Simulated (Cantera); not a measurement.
What does this Cantera script print?

```python
import numpy as np
import cantera as ct

gas_names = """
    HCL
""".split()
cond_names = """
    KF(s) KF(L) KHF2(a) KHF2(b) KHF2(L) KCL(s) KCL(L)
""".split()


# ... load() reads the species with a 1 bar reference pressure and builds the phases ...
species = {s.name: s for s in load("nasa_gas.yaml", gas_names) + load("nasa_condensed.yaml", cond_names)}
# Each term lists the table entries of one substance; the one whose range holds T is used.
reactions = {
    '2 KF + HCl(g) = KHF2 + KCl':
        [(-2, ['KF(s)', 'KF(L)']), (-1, ['HCL']), (1, ['KHF2(a)', 'KHF2(b)', 'KHF2(L)']), (1, ['KCL(s)', 'KCL(L)'])],
}


def pick(names, T):
    return next(species[n] for n in names if species[n].thermo.min_temp <= T <= species[n].thermo.max_temp)


results = []
for label, terms in reactions.items():
    print(label)
    print("     T/K   dH/kJ  dS/(J/K)   dG/kJ   log10 K")
    for T in [1675, 1700, 1725, 1750, 1775, 1800, 1825, 1850]:
        used = [(nu, pick(names, T)) for nu, names in terms]
        dH = sum(nu * s.thermo.h(T) for nu, s in used) / 1e6
        dS = sum(nu * s.thermo.s(T) for nu, s in used) / 1e3
        dG = dH - T * dS / 1e3
        logK = -dG * 1e6 / (ct.gas_constant * T * np.log(10))
        results.append((label, T, dH, dS, dG, logK, [s.name for _, s in used]))
        print(f"{T:8g} {dH:8.1f} {dS:8.1f} {dG:8.1f} {logK:8.2f}")
```

Result:

```
2 KF + HCl(g) = KHF2 + KCl
     T/K   dH/kJ  dS/(J/K)   dG/kJ   log10 K
    1675   -133.9    -98.1     30.4    -0.95
    1700   -133.9    -98.1     32.9    -1.01
    1725   -133.9    -98.1     35.3    -1.07
    1750   -133.9    -98.1     37.8    -1.13
    1775   -134.0    -98.1     40.3    -1.18
    1800   -134.0    -98.2     42.7    -1.24
    1825   -134.0    -98.2     45.2    -1.29
    1850   -134.0    -98.2     47.6    -1.34
```

Source: NASA polynomial tables (part measured, part estimated), evaluated in Cantera. Condensed species are held in their standard states even where they would react or evaporate.
